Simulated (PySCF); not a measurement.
Gas-phase reaction: 2 SiCl₂F₂ ⇌ SiCl₃ + SiF₄ + Cl

Computed with PySCF (xtb for GFN2) and rigid-rotor harmonic-oscillator thermochemistry at 1 bar. † marks an energy on the PBE0/def2-TZVP geometry and frequencies; other levels use their own. CCSD(T) freezes the core. 6-31G* has spherical d functions here. Open shells (unrestricted): SiCl₃ (multiplicity 2), Cl (multiplicity 2, electronic degeneracy 6); the rest are closed-shell singlets. GFN2 has no spin-polarisation term. Spin-orbit splitting is ignored; it lowers the true energy and changes the entropy of Cl. CCSD(T) isn't extrapolated to the basis-set limit; its ΔH°(298 K) is 419.8 kJ in def2-SVP and 441.1 kJ in def2-TZVPP. The harmonic model lacks anharmonicity and excited electronic states, which grow with temperature; levels with a mode under 35 cm⁻¹ are left out.

ΔH° and ΔS° at 298 K: CCSD(T)/def2-SVP† 420 kJ, 126 J/K; GFN2-xTB 396 kJ, 123 J/K; HF/6-31G* 327 kJ, 127 J/K; HF/def2-TZVP† 337 kJ, 126 J/K; M06-2X/def2-TZVP† 444 kJ, 126 J/K.

Question: With the heat capacities included, give log10 K (1 bar) at 500, 800, 1000, 1200, 1800 K from CCSD(T)/def2-SVP†, GFN2-xTB, HF/6-31G*, HF/def2-TZVP†, M06-2X/def2-TZVP†.

Answer: 
| T (K) | CCSD(T)/def2-SVP† | GFN2-xTB | HF/6-31G* | HF/def2-TZVP† | M06-2X/def2-TZVP† |
|---|---|---|---|---|---|
| 500 | -37.3 | -34.9 | -27.5 | -28.6 | -39.8 |
| 800 | -20.8 | -19.4 | -14.7 | -15.4 | -22.4 |
| 1000 | -15.4 | -14.3 | -10.4 | -11.0 | -16.7 |
| 1200 | -11.7 | -10.9 | -7.6 | -8.1 | -12.8 |
| 1800 | -5.7 | -5.2 | -2.9 | -3.3 | -6.4 |
